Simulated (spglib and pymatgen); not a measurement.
Simulated powder pattern, Cu Kα1, λ = 1.54056 Å (kinematic, ideal powder, no thermal factors, no anomalous dispersion; the 14 strongest lines at most, above 1 %, up to 2θ = 90°):

```tsv
2θ (°)	I/Imax (%)
32.79	100
32.93	76
34.17	21
34.71	38
34.76	21
35.69	30
36.85	24
36.99	38
37.66	29
38.53	69
38.72	50
39.82	19
58.74	16
71.50	19
```

Which structure gives this pattern?
(A) Pt3Rh, Pm-3m (No. 221), a = b = c = 3.9099 Å, α = β = γ = 90.00°
(B) Pt3W, I4/mmm (No. 139), a = b = 3.8958 Å, c = 8.0367 Å, α = β = γ = 90.00°
(C) TmMg3, P4/mmm (No. 123), a = b = 4.9337 Å, c = 4.0121 Å, α = β = γ = 90.00°
(D) Tm5Pt4, Pnma (No. 62), a = 7.3746 Å, b = 14.3199 Å, c = 7.4555 Å, α = β = γ = 90.00°

D, Tm5Pt4, Pnma (No. 62), a = 7.3746 Å, b = 14.3199 Å, c = 7.4555 Å, α = β = γ = 90.00°

Other candidates: Pt3Rh, DFT-relaxed, Materials Project mp-974395; TmMg3, DFT-relaxed, Materials Project mp-1187597; Pt3W, DFT-relaxed, Materials Project mp-862798.

The structure is the DFT-relaxed one (GGA, GGA+U or r2SCAN) of Materials Project entry mp-1199106. (spglib and pymatgen; tolerance 0.01 Å.)
